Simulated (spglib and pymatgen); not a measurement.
Simulated powder pattern, Cu Kα, λ = 1.54184 Å (kinematic, ideal powder, no thermal factors, no anomalous dispersion; the 14 strongest lines at most, above 1 %, up to 2θ = 90°):

```
2θ (°)  I/Imax (%)
------  ----------
27.67           32
30.35           30
30.39           17
31.50           30
37.16           17
41.17           31
41.20          100
41.53           17
44.31           62
45.43           31
46.55           20
47.53           18
56.01           24
69.12           16
```

To which candidate does the pattern belong?
(A) Ta2(Co7B2)3, Fm-3m (No. 225), a = b = c = 10.4974 Å, α = β = γ = 90.00°
(B) Ta4Co2C, Fd-3m, origin choice 1 (No. 227), a = b = c = 11.6457 Å, α = β = γ = 90.00°
(C) Ta5Ge3B, P6₃/mcm (No. 193), a = b = 7.6865 Å, c = 5.3397 Å, α = β = 90.00°, γ = 120.00°
(D) TaCoB, Pmmn, origin choice 1 (No. 59), a = 3.2835 Å, b = 16.9772 Å, c = 5.8906 Å, α = β = γ = 90.00°

D, TaCoB, Pmmn, origin choice 1 (No. 59), a = 3.2835 Å, b = 16.9772 Å, c = 5.8906 Å, α = β = γ = 90.00°

Other candidates: Ta5Ge3B, DFT-relaxed, Materials Project mp-1189895; Ta2(Co7B2)3, DFT-relaxed, Materials Project mp-1193985; Ta4Co2C, DFT-relaxed, Materials Project mp-1194051.

Structure: Materials Project mp-1193187, relaxed with DFT. Worked out with spglib and pymatgen to 0.01 Å.
